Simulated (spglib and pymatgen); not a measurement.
## Y₂(AlNi)₅ structure problem

```cif
data_Al15Ni15Y6
_chemical_formula_sum 'Y6 Al15 Ni15'
_space_group_name_H-M_alt 'Pm'
_space_group_IT_number 6
_space_group_name_Hall 'P -2y'
_cell_length_a 8.84125
_cell_length_b 4.04289
_cell_length_c 15.33125
_cell_angle_alpha 90.000
_cell_angle_beta 90.055
_cell_angle_gamma 90.000
loop_
_atom_site_label
_atom_site_type_symbol
_atom_site_symmetry_multiplicity
_atom_site_Wyckoff_symbol
_atom_site_fract_x
_atom_site_fract_y
_atom_site_fract_z
_atom_site_occupancy
Y1 Y 1 a 0.00040 0.00000 0.66350 1
Y2 Y 1 a 0.50360 0.00000 0.16460 1
Y3 Y 1 a 0.50440 0.00000 0.83070 1
Y4 Y 1 a 0.00300 0.00000 0.33670 1
Y5 Y 1 b 0.98980 0.50000 0.99880 1
Y6 Y 1 b 0.49630 0.50000 0.50490 1
Al1 Al 1 b 0.00930 0.50000 0.49900 1
Al2 Al 1 b 0.50810 0.50000 0.99910 1
Al3 Al 1 b 0.74870 0.50000 0.74370 1
Al4 Al 1 b 0.25350 0.50000 0.24890 1
Al5 Al 1 b 0.24920 0.50000 0.75110 1
Al6 Al 1 b 0.75350 0.50000 0.25190 1
Al7 Al 1 a 0.14880 0.00000 0.14820 1
Al8 Al 1 a 0.14720 0.00000 0.85090 1
Al9 Al 1 a 0.64910 0.00000 0.35260 1
Al10 Al 1 a 0.29850 0.00000 0.99900 1
Al11 Al 1 a 0.78620 0.00000 0.50610 1
Al12 Al 1 a 0.84740 0.00000 0.85760 1
Al13 Al 1 a 0.35010 0.00000 0.36000 1
Al14 Al 1 a 0.35910 0.00000 0.64100 1
Al15 Al 1 a 0.84920 0.00000 0.14120 1
Ni1 Ni 1 b 0.99640 0.50000 0.81680 1
Ni2 Ni 1 b 0.50090 0.50000 0.32090 1
Ni3 Ni 1 b 0.22660 0.50000 0.59420 1
Ni4 Ni 1 b 0.72640 0.50000 0.09320 1
Ni5 Ni 1 b 0.77880 0.50000 0.58940 1
Ni6 Ni 1 b 0.27310 0.50000 0.08860 1
Ni7 Ni 1 b 0.49650 0.50000 0.68350 1
Ni8 Ni 1 b 0.00080 0.50000 0.18110 1
Ni9 Ni 1 b 0.72340 0.50000 0.90350 1
Ni10 Ni 1 b 0.22860 0.50000 0.40770 1
Ni11 Ni 1 b 0.27320 0.50000 0.90960 1
Ni12 Ni 1 b 0.77280 0.50000 0.41250 1
Ni13 Ni 1 a 0.69820 0.00000 0.99900 1
Ni14 Ni 1 a 0.20060 0.00000 0.50140 1
Ni15 Ni 1 a 0.64830 0.00000 0.64920 1
```

Compute the powder pattern for Fe Kα radiation (λ = 1.93735 Å).

Simulated powder pattern, Fe Kα, λ = 1.93735 Å (kinematic, ideal powder, no thermal factors, no anomalous dispersion; the 30 strongest lines at most, above 1 %, up to 2θ = 90°):

```
2θ (°)  I/Imax (%)             hkl
------  ----------  --------------
27.73           21           (010)
29.29           17        (-2 0 2)
29.32           22           (202)
31.44           72  (111)+(-1 1 1)
37.87           17        (-1 1 3)
37.89           15           (113)
44.56           18           (006)
44.58           18        (-3 0 3)
44.62           18           (303)
48.57           42        (-1 1 5)
48.58           45        (-2 1 4)
48.59           36           (115)
48.61           73  (214)+(-3 1 1)
48.62           34           (311)
51.91           50        (-2 0 6)
51.96           53           (206)
51.98           56           (400)
53.29           50           (016)
53.31           52        (-3 1 3)
53.34           53           (313)
57.27          100           (020)
59.87           39        (-2 1 6)
59.91           34           (216)
59.93           31           (410)
80.93           28        (-2 2 6)
80.97           30           (226)
80.99           31     (420)+(514)
85.02           16        (0 1 10)
85.06           18        (-5 1 5)
85.14           20           (515)
```

Structure: Materials Project mp-1216255, relaxed with DFT. Worked out with spglib and pymatgen to 0.01 Å.
